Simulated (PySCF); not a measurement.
Gas-phase reaction: 2 GeO₂ + 2 SO₃ → 2 GeS + 5 O₂

Computed with PySCF and rigid-rotor harmonic-oscillator thermochemistry at 1 bar. † marks an energy on the PBE0/def2-TZVP geometry and frequencies; other levels use their own. MP2 and CCSD(T) freeze the core. Open shells (unrestricted): O₂ (multiplicity 3); the rest are closed-shell singlets. B3LYP is the form with VWN-RPA correlation. Ge: all electrons, no relativistic terms. GeO₂: computed as isolated molecules; such fragments, hydroxides, amides, oligomers or adducts are transient or little studied in the gas. MP2 isn't extrapolated to the basis-set limit. CCSD(T) isn't extrapolated to the basis-set limit. Warning, large T1 diagnostic: GeO₂, GeS (CCSD(T)/def2-SVP†).

```tsv
level	ΔH°(298 K), kJ
B3LYP/def2-TZVP†	?
BLYP/def2-TZVP†	991
CCSD(T)/def2-SVP†	559
HF/def2-TZVP†	502
MP2/def2-TZVPP†	1338
PBE/def2-SVP	?
PBE0/def2-SVP†	?
PBE0/def2-TZVP	?
r2SCAN/def2-TZVP†	1061
```

Q: Fill in the missing entries.

A: 
- B3LYP/def2-TZVP†, ΔH°(298 K), kJ: 968
- PBE/def2-SVP, ΔH°(298 K), kJ: 675
- PBE0/def2-SVP†, ΔH°(298 K), kJ: 544
- PBE0/def2-TZVP, ΔH°(298 K), kJ: 987
